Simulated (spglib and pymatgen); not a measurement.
This cell was written in a non-standard basis with a shifted origin.

```
CELL_PARAMETERS angstrom
      8.57215     0.58544     3.29189
     -6.62903    -6.09487    -7.37199
      3.57783     4.34415    -4.16207
ATOMIC_POSITIONS crystal
  Ge 0.58264 0.25476 0.71140
  Ge 0.71698 0.75476 0.27658
  K  0.98391 0.27549 0.23595
  K  0.35717 0.77549 0.75203
  La 0.48595 0.28677 0.26089
  La 0.87769 0.78677 0.72709
  Se 0.27204 0.20156 0.91231
  Se 0.92118 0.70156 0.07567
  Se 0.89011 0.52867 0.50657
  Se 0.74312 0.25126 0.91193
  Se 0.95733 0.02867 0.48141
  Se 0.54950 0.75126 0.07605
  Se 0.38726 0.01169 0.46506
  Se 0.42622 0.51169 0.52292
```

Task: Reduce this cell to its standard setting and name the space group.

Result: Monoclinic, point group 2, Pearson symbol mP14; the primitive cell holds 14 atoms. Sites, in one of the equivalent choices of origin:

Space group P2₁ (No. 4); a = 6.9997 Å, b = 7.1258 Å, c = 9.2011 Å, α = γ = 90.00°, β = 107.64°

```json
[
 {"atom": "K", "site": "2a", "symmetry": "1", "x": "0.2580", "y": "0.9917", "z": "0.0634"},
 {"atom": "La", "site": "2a", "symmetry": "1", "x": "0.2331", "y": "0.0029", "z": "0.5541"},
 {"atom": "Ge", "site": "2a", "symmetry": "1", "x": "0.2174", "y": "0.4709", "z": "0.3172"},
 {"atom": "Se", "site": "2a", "symmetry": "1", "x": "0.4183", "y": "0.4177", "z": "0.5746"},
 {"atom": "Se", "site": "2a", "symmetry": "1", "x": "0.0126", "y": "0.7448", "z": "0.2836"},
 {"atom": "Se", "site": "2a", "symmetry": "1", "x": "0.9711", "y": "0.2279", "z": "0.2695"},
 {"atom": "Se", "site": "2a", "symmetry": "1", "x": "0.4179", "y": "0.4674", "z": "0.1532"}
]
```

Structure: Materials Project mp-21097, relaxed with DFT. (spglib and pymatgen; tolerance 0.01 Å.)
